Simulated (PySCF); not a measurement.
CH₄O₂Si, SMILES OC(=O)[SiH3]. Coordinates come from a PBE-D3(BJ)/def2-SVP optimisation. The values are those of a single conformer.

Computed equilibrium geometry at PBE-D3(BJ)/def2-SVP (PySCF confirms it by a frequency run) as bond lengths and angles, and its point group (one conformer of several):
point group Cs.
Atoms: O1 C2 O3 Si4 H5 H6 H7 H8. Bonds (Å): O1–C2 1.217, C2–O3 1.357, C2–Si4 1.938, O3–H5 0.988, Si4–H6 1.501, Si4–H7 1.500, Si4–H8 1.500. Bond angles (°): O1–C2–O3 123.2, O1–C2–Si4 122.5, O3–C2–Si4 114.3, C2–O3–H5 105.8, C2–Si4–H6 112.8, C2–Si4–H7 106.6, C2–Si4–H8 106.6, H6–Si4–H7 110.5, H6–Si4–H8 110.5, H7–Si4–H8 109.7.
